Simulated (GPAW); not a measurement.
# 1 ML Fe on Rh(111), hcp site, 2 substrate layers: a ladder in the smearing, part 2 of 2

Two starts of 1 ML Fe on Rh(111), hcp site, 2 substrate layers are run at each rung of the smearing. Which rung is enough?

GPAW 26.7.0; revPBE; plane waves with GPAW's PAW setups, scalar-relativistic.

So far, largest spin moment in the augmentation sphere (μB): step 2 (rung 1 (width 0.4 eV), start ferro +) 2.88; step 4 (rung 2 (width 0.2 eV), start ferro +) 2.83; step 5 (rung 2 (width 0.2 eV), start antiferro q=(0,1/2,0) +-) 2.74; step 6 (rung 3 (width 0.1 eV), start ferro +) 2.82; step 7 (rung 3 (width 0.1 eV), start antiferro q=(0,1/2,0) +-) 2.75.

### Step 8. Rung 4 (width 0.05 eV), start ferro +

order1.py

```python
import json
import numpy as np
from ase import Atoms
from ase.parallel import paropen, parprint
from gpaw import GPAW

atoms = Atoms(['Rh', 'Rh', 'Fe'],
    cell=[[2.683965, 0.0, 0.0],
         [-1.341983, 2.324382, 0.0],
         [0.0, 0.0, 18.281685]],
    scaled_positions=[[0.0, 0.0, 0.382897],
         [0.666667, 0.333333, 0.502768],
         [0.0, 0.0, 0.617103]],
    pbc=True,
    magmoms=[0.0, 0.0, 2.8])
atoms.calc = GPAW(mode={'name': 'pw', 'ecut': 550},
    xc='revPBE',
    kpts={'size': (12, 12, 1), 'gamma': True},
    occupations={'name': 'marzari-vanderbilt', 'width': 0.05},
    convergence={'density': 0.0001, 'energy': 1e-05},
    maxiter=200,
    mixer={'name': 'pulay', 'beta': 0.02, 'nmaxold': 5, 'weight': 100},
    symmetry={'tolerance': 1e-4},
    txt='order1.txt')
e = atoms.get_potential_energy(force_consistent=True)
res = {'free_energy': e, 'energy_sigma0': atoms.get_potential_energy(), 'fermi_energy': atoms.calc.get_fermi_level()}
res['moments'] = atoms.get_magnetic_moments().tolist()
res['total'] = atoms.get_magnetic_moment()
parprint('site moments (muB):', np.round(res['moments'], 3))
parprint(f"total moment: {res['total']:.3f} muB")
parprint(f'free energy: {e:.6f} eV')
atoms.calc.write('order1.gpw')
with paropen('results.json', 'w') as f:
    json.dump(res, f)
```

Command:

```console
$ OMP_NUM_THREADS=1 mpirun -n 4 gpaw python order1.py > order1.log
```

Numbers of over 12 decimals in the logs are rounded to 6 here.

The program printed:

```text
site moments (muB): [-0.236  0.133  2.823]
total moment: 2.784 muB
free energy: -20.658124 eV

--- order1.txt ---
Input parameters:
  mode=PW(ecut=550),
  convergence={'density': 0.0001, 'energy': 1e-05},
  kpts=MonkhorstPack(size=(12, 12, 1), gamma=True),
  maxiter=200,
  mixer=Pulay(name='pulay', nmaxold=5, beta=0.02, weight=100, sigma=0.015, g_ss=None),
[...]
|         15 |        -1.382 |     1.000 |        -0.133 |     1.000 |
|         16 |        -1.382 |     1.000 |        -0.016 |     1.000 |
[...]
|         25 |         5.113 |     0.000 |         5.214 |     0.000 |
|         26 |         5.836 |     0.000 |         5.888 |     0.000 |
|         27 |         6.916 |     0.000 |         7.027 |     0.000 |
|         28 |         8.958 |     0.000 |         9.072 |     0.000 |

No gap
No difference between direct/indirect transitions

[key lines of the parts left out:]
Free energy:     -20.658124
Converged in 60 steps
dipole moment: (-4.294136, -14.334597, 0.042678)  # |e|*Ang
Fermi level: 0.852
```

The job ended after 1.7 min (4 MPI ranks of Arm Neoverse V1, shared host; peak memory 0.84 GiB).

Read from the output:

```yaml
magnetization: 2.784 μB
final_state: ferromagnetic
largest_moment: 2.823 μB
```

The largest moment moves by +0.01 μB from rung 3, at 1.1 times its CPU time.

### Step 9. Rung 4 (width 0.05 eV), start antiferro q=(0,1/2,0) +-

order2.py

```python
import json
import numpy as np
from ase import Atoms
from ase.parallel import paropen, parprint
from gpaw import GPAW

atoms = Atoms(['Rh', 'Rh', 'Rh', 'Rh', 'Fe', 'Fe'],
    cell=[[2.683965, 0.0, 0.0],
         [-2.683966, 4.648764, 0.0],
         [0.0, 0.0, 18.281685]],
    scaled_positions=[[0.0, 0.0, 0.382897],
         [0.0, 0.5, 0.382897],
         [0.666667, 0.1666665, 0.502768],
         [0.666667, 0.6666665, 0.502768],
         [0.0, 0.0, 0.617103],
         [0.0, 0.5, 0.617103]],
    pbc=True,
    magmoms=[0.0, 0.0, 0.0, 0.0, 2.8, -2.8])
atoms.calc = GPAW(mode={'name': 'pw', 'ecut': 550},
    xc='revPBE',
    kpts={'size': (12, 6, 1), 'gamma': True},
    occupations={'name': 'marzari-vanderbilt', 'width': 0.05},
    convergence={'density': 0.0001, 'energy': 1e-05},
    maxiter=200,
    mixer={'name': 'pulay', 'beta': 0.02, 'nmaxold': 5, 'weight': 100},
    symmetry={'tolerance': 1e-4},
    txt='order2.txt')
e = atoms.get_potential_energy(force_consistent=True)
res = {'free_energy': e, 'energy_sigma0': atoms.get_potential_energy(), 'fermi_energy': atoms.calc.get_fermi_level()}
res['moments'] = atoms.get_magnetic_moments().tolist()
res['total'] = atoms.get_magnetic_moment()
parprint('site moments (muB):', np.round(res['moments'], 3))
parprint(f"total moment: {res['total']:.3f} muB")
parprint(f'free energy: {e:.6f} eV')
atoms.calc.write('order2.gpw')
with paropen('results.json', 'w') as f:
    json.dump(res, f)
```

Command:

```console
$ OMP_NUM_THREADS=1 mpirun -n 4 gpaw python order2.py > order2.log
```

The program printed:

```text
site moments (muB): [-0.037  0.037  0.016 -0.016  2.758 -2.758]
total moment: 0.000 muB
free energy: -41.208386 eV

--- order2.txt ---
Input parameters:
  mode=PW(ecut=550),
  convergence={'density': 0.0001, 'energy': 1e-05},
  kpts=MonkhorstPack(size=(12, 6, 1), gamma=True),
  maxiter=200,
  mixer=Pulay(name='pulay', nmaxold=5, beta=0.02, weight=100, sigma=0.015, g_ss=None),
[...]
|         32 |        -0.036 |     1.000 |        -0.036 |     1.000 |
[...]
|         42 |         1.729 |     0.000 |         1.729 |     0.000 |
|         43 |         1.910 |     0.000 |         1.910 |     0.000 |
|         44 |         1.936 |     0.000 |         1.936 |     0.000 |
|        ... |               |           |               |           |
|         49 |         5.210 |     0.000 |         5.210 |     0.000 |

No gap
No difference between direct/indirect transitions

[key lines of the parts left out:]
Free energy:     -41.208386
Converged in 52 steps
dipole moment: (-8.577679, -28.733328, 0.075901)  # |e|*Ang
Fermi level: 0.870
```

Run time: 9.8 min. Hardware: 4 MPI ranks; peak memory 1.5 GiB; 39 min of CPU time.

Read from the output:

- magnetization: 0 μB
- final state: antiferromagnetic
- largest moment: 2.758 μB

This start lies +53.9 meV a seeded atom from the first, a change of +2.4 meV since rung 3; its largest moment is 2.76 μB.

### Step 10. Rung 5 (width 0.02 eV), start ferro +

order1.py is the script of step 8 with these lines changed:

```diff
@@ -18,3 +18,3 @@
     kpts={'size': (12, 12, 1), 'gamma': True},
-    occupations={'name': 'marzari-vanderbilt', 'width': 0.05},
+    occupations={'name': 'marzari-vanderbilt', 'width': 0.02},
     convergence={'density': 0.0001, 'energy': 1e-05},
```

Command:

```console
$ OMP_NUM_THREADS=1 mpirun -n 4 gpaw python order1.py > order1.log
```

The program printed:

```text
site moments (muB): [-0.265  0.132  2.825]
total moment: 2.757 muB
free energy: -20.658544 eV

--- order1.txt ---
Input parameters:
  mode=PW(ecut=550),
  convergence={'density': 0.0001, 'energy': 1e-05},
  kpts=MonkhorstPack(size=(12, 12, 1), gamma=True),
  maxiter=200,
  mixer=Pulay(name='pulay', nmaxold=5, beta=0.02, weight=100, sigma=0.015, g_ss=None),
[...]
|         15 |        -1.378 |     1.000 |        -0.136 |     1.000 |
|         16 |        -1.378 |     1.000 |        -0.020 |     1.000 |
[...]
|         25 |         5.112 |     0.000 |         5.214 |     0.000 |
|         26 |         5.837 |     0.000 |         5.889 |     0.000 |
|         27 |         6.917 |     0.000 |         7.027 |     0.000 |
|         28 |         8.959 |     0.000 |         9.071 |     0.000 |

No gap
No difference between direct/indirect transitions

[key lines of the parts left out:]
Free energy:     -20.658544
Converged in 62 steps
dipole moment: (-4.293614, -14.334629, 0.043134)  # |e|*Ang
Fermi level: 0.837
```

Wall time 93 s (4 MPI ranks); peak memory 0.84 GiB.

This step gave:

- magnetization: 2.757 μB
- final state: ferromagnetic
- largest moment: 2.825 μB

The largest moment is that of rung 4, at 0.90 times its CPU time.

### Step 11. Rung 5 (width 0.02 eV), start antiferro q=(0,1/2,0) +-

order2.py is the script of step 9 with these lines changed:

```diff
@@ -21,3 +21,3 @@
     kpts={'size': (12, 6, 1), 'gamma': True},
-    occupations={'name': 'marzari-vanderbilt', 'width': 0.05},
+    occupations={'name': 'marzari-vanderbilt', 'width': 0.02},
     convergence={'density': 0.0001, 'energy': 1e-05},
```

Command:

```console
$ OMP_NUM_THREADS=1 mpirun -n 4 gpaw python order2.py > order2.log
```

The program printed:

```text
site moments (muB): [-0.052  0.052  0.017 -0.017  2.759 -2.759]
total moment: -0.000 muB
free energy: -41.205697 eV

--- order2.txt ---
Input parameters:
  mode=PW(ecut=550),
  convergence={'density': 0.0001, 'energy': 1e-05},
  kpts=MonkhorstPack(size=(12, 6, 1), gamma=True),
  maxiter=200,
  mixer=Pulay(name='pulay', nmaxold=5, beta=0.02, weight=100, sigma=0.015, g_ss=None),
[...]
|         32 |        -0.034 |     1.000 |        -0.034 |     1.000 |
[...]
|         42 |         1.729 |     0.000 |         1.729 |     0.000 |
|         43 |         1.915 |     0.000 |         1.915 |     0.000 |
|         44 |         1.941 |     0.000 |         1.941 |     0.000 |
|        ... |               |           |               |           |
|         49 |         5.211 |     0.000 |         5.211 |     0.000 |

No gap
No difference between direct/indirect transitions

[key lines of the parts left out:]
Free energy:     -41.205697
Converged in 57 steps
dipole moment: (-8.576970, -28.732686, 0.074278)  # |e|*Ang
Fermi level: 0.877
```

It took 11 min on 4 MPI ranks; peak memory 1.5 GiB.

Numbers from this step:

```
magnetization  : 0 μB
final state    : antiferromagnetic
largest moment : 2.759 μB
```

This start lies +55.7 meV a seeded atom from the first, a change of +1.8 meV since rung 4; its largest moment is 2.76 μB.

### Step 12. The rungs together

Ladder, by row:

```csv
rung,smearing (eV),state from the first start,state from the second start,second less first (meV a seeded atom),"moment, first (μB)","moment, second (μB)",CPU time (s)
1,0.4,ferromagnetic,antiferromagnetic,22.25,2.881,2.744,2317
2,0.2,ferromagnetic,antiferromagnetic,45.83,2.832,2.744,2686
3,0.1,ferromagnetic,antiferromagnetic,51.5,2.816,2.753,2865
4,0.05,ferromagnetic,antiferromagnetic,53.93,2.823,2.758,2762
5,0.02,ferromagnetic,antiferromagnetic,55.7,2.825,2.759,2946
```

### Step 13. What came out

* range of the moment in the table, first start: 2.82 to 2.88 μB
* range of CPU time: 39 min to 49 min
* range of the energy difference: 22.2 to 55.7 meV a seeded atom
* first rung from which all stay within 2.8 meV of the last: 4

What this shows: From rung 4 on the result stays within 1.8 meV of the last rung, inside the margin of 2.8 meV set for it, at 94 % of the last rung's cost. The first start ends lower on every rung of the table; whether functional and cell give the true order is another question. The mesh stays the same, and a narrow smearing needs a finer one, so the last rung is no sure reference. The smearing is not Fermi–Dirac, so its width is no temperature.

[Logs and program files are shortened in this print: banners, set-up blocks, solver, clock and traceback lines can be left out without a mark of their own.]

[Logs are printed without paths, hosts, clocks, repeated set-up lines and the standing remarks that a program may print on its own settings, such as how far it seeks lower states.]

[Hosts, paths, dates, database ids (printed as entryN), source tags and the programs' standing remarks are cut or masked in the printed files.]

[Where a cell is said to come from a database of computed structures, the database is the Materials Project.]
